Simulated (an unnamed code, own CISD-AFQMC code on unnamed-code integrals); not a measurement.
HN, SMILES `[NH]` (lower triplet) (charge 0, multiplicity 3). The linear singlet lies higher and needs more than one determinant, so no gap is given.

Z-matrix (Å, degrees):
```
N
H 1 1.0417
```
Charge 0, spin multiplicity 3.

Frozen-core correlation energies in cc-pVTZ at a geometry from B3LYP-D3(BJ)/def2-TZVP, on an HF energy of -54.98108 Ha (<S^2> = 2.02). Wave-function levels are from the unnamed code, the walk from an own CISD-AFQMC code on the unnamed code integrals (time step 0.005/Ha, trial state from CCSD amplitudes, largest double 0.04).

| level | correlation energy (mHa) |
|---|---|
| MP2 | -136.8 |
| CCSD | -155.8 |
| CCSD(T) | -159.6 |
| CCSDT(Q) | -160.2 |

**Question.** What correlation energy does phaseless AFQMC give, and where does it lie among these levels?

**Answer.** -159.9 ± 0.1 mHa (one standard error). AFQMC minus each level: MP2 -23.0 mHa, CCSD -4.0 mHa, CCSD(T) -0.3 mHa, CCSDT(Q) +0.3 mHa.
